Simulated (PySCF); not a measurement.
Gas-phase reaction: 2 InH + Br₂ ⇌ 2 InBr + 2 H

Method: PySCF energies plus ideal-gas RRHO corrections (1 bar). † marks an energy on the PBE0/def2-TZVP geometry and frequencies; other levels use their own. MP2 freezes the core. Open shells (unrestricted): H (multiplicity 2); the rest are closed-shell singlets. B3LYP is the form with VWN-RPA correlation. In: scalar-relativistic def2 core potential, no spin-orbit coupling. Br: all electrons, no relativistic terms. InH: computed as isolated molecules; such fragments, hydroxides, amides, oligomers or adducts are transient or little studied in the gas. MP2 isn't extrapolated to the basis-set limit.

B3LYP/def2-TZVP† gives ΔH°(298 K) = -69 kJ.

Problem. What do MP2/def2-SVP†, ωB97X-V/def2-TZVP†, PBE0/def2-TZVP give?

Solution. MP2/def2-SVP†: -149 kJ; ωB97X-V/def2-TZVP†: -80 kJ; PBE0/def2-TZVP: -96 kJ. For scale, ΔH°(298 K) is -69 kJ at this level, -74 kJ at ωB97M-V/def2-TZVP†, and runs from -191 to 37 kJ over the 18 levels computed.
